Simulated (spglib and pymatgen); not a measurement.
Space group P4/mnc (No. 128); a = b = 7.4280 Å, c = 11.0806 Å, α = β = γ = 90.00°

```json
[
 {"atom": "Te", "site": "2a", "symmetry": "4/m..", "x": "0.0000", "y": "0.0000", "z": "0.0000"},
 {"atom": "Br", "site": "4e", "symmetry": "4..", "x": "0.0000", "y": "0.0000", "z": "0.2316"},
 {"atom": "Br", "site": "8h", "symmetry": "m..", "x": "0.2053", "y": "0.2810", "z": "0.0000"}
]
```

The cell is strained by +3 % along [001]; perpendicular directions and fractional coordinates are kept.

Task: What space group results, and how do the sites split?

Result: Tetragonal, point group 4/mmm (order 16, from 16), Pearson symbol tP14. Geometry alone; nothing is said of energy. Sites in one of the equivalent settings:

Space group P4/mnc (No. 128); a = 7.428 Å, b = 7.428 Å, c = 11.413 Å, α = 90.00°, β = 90.00°, γ = 90.00°

```csv
atom,site,symmetry,x,y,z
Te,2a,4/m..,0.0000,0.0000,0.0000
Br,4e,4..,0.0000,0.0000,0.2316
Br,8h,m..,0.2053,0.2810,0.0000
```

Structure: Materials Project mp-1104734, relaxed with DFT. (spglib and pymatgen; tolerance 0.01 Å.)
